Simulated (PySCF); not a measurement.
Gas-phase reaction: SiH₄ + F = SiH₂F + 2 H

Computed with PySCF and rigid-rotor harmonic-oscillator thermochemistry at 1 bar. † marks an energy on the PBE0/def2-TZVP geometry and frequencies. MP2 and CCSD(T) freeze the core. Open shells (unrestricted): F (multiplicity 2), SiH₂F (multiplicity 2), H (multiplicity 2); the rest are closed-shell singlets. Spin-orbit splitting is ignored; it lowers the true energy and changes the entropy of F. SiH₂F: computed as isolated molecules; such fragments, hydroxides, amides, oligomers or adducts are transient or little studied in the gas. MP2 isn't extrapolated to the basis-set limit. CCSD(T) isn't extrapolated to the basis-set limit.

CCSD(T)/def2-TZVPP† gives ΔH°(298 K) = 156 kJ.

Q: What do r2SCAN/def2-TZVP†, MP2/def2-TZVPP†, MP2/def2-SVP† give?

A: r2SCAN/def2-TZVP†: 129 kJ; MP2/def2-TZVPP†: 101 kJ; MP2/def2-SVP†: 123 kJ. For scale, ΔH°(298 K) is 156 kJ at this level, 152 kJ at ωB97M-V/def2-TZVP†, and runs from 99 to 282 kJ over the 20 levels computed.
